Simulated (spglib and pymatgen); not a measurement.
GaNi9B8: one structure

Space group Cmcm (No. 63); a = 7.115 Å, b = 8.121 Å, c = 10.744 Å, α = β = γ = 90.00°

```json
[
 {"atom": "Ga", "site": "4c", "symmetry": "m2m", "x": "0.0000", "y": "0.0855", "z": "0.7500"},
 {"atom": "Ni", "site": "4a", "symmetry": "2/m..", "x": "0.0000", "y": "0.0000", "z": "0.0000"},
 {"atom": "Ni", "site": "8f", "symmetry": "m..", "x": "0.0000", "y": "0.7102", "z": "0.0809"},
 {"atom": "Ni", "site": "8g", "symmetry": "..m", "x": "0.2245", "y": "0.1727", "z": "0.2500"},
 {"atom": "Ni", "site": "16h", "symmetry": "1", "x": "0.1908", "y": "0.4313", "z": "0.1140"},
 {"atom": "B", "site": "4c", "symmetry": "m2m", "x": "0.0000", "y": "0.5646", "z": "0.2500"},
 {"atom": "B", "site": "4c", "symmetry": "m2m", "x": "0.0000", "y": "0.3516", "z": "0.2500"},
 {"atom": "B", "site": "8f", "symmetry": "m..", "x": "0.0000", "y": "0.2209", "z": "0.1198"},
 {"atom": "B", "site": "16h", "symmetry": "1", "x": "0.2114", "y": "0.1716", "z": "0.0511"}
]
```

Q: List the spots of the zero-order Laue zone for the beam along [001].

A: one of each Friedel pair, out to 0.61 1/Å (kinematic intensities, thin crystal, no double diffraction; above 0.5 % of the strongest):

```tsv
hkl	g (1/Å)	d (Å)	I (%)
020	0.246	4.061	0.6
200	0.281	3.558	1.6
220	0.374	2.676	2.5
2 -2 0	0.374	2.676	2.5
130	0.395	2.530	3.1
1 -3 0	0.395	2.530	3.1
310	0.439	2.277	26
3 -1 0	0.439	2.277	26
330	0.561	1.784	38
3 -3 0	0.561	1.784	38
400	0.562	1.779	100
240	0.567	1.763	17
2 -4 0	0.567	1.763	17
420	0.614	1.629	4.4
4 -2 0	0.614	1.629	4.4
```

Coordinates from mp-1194536 of the Materials Project (computed, not measured). Analysis: spglib and pymatgen, 0.01 Å.
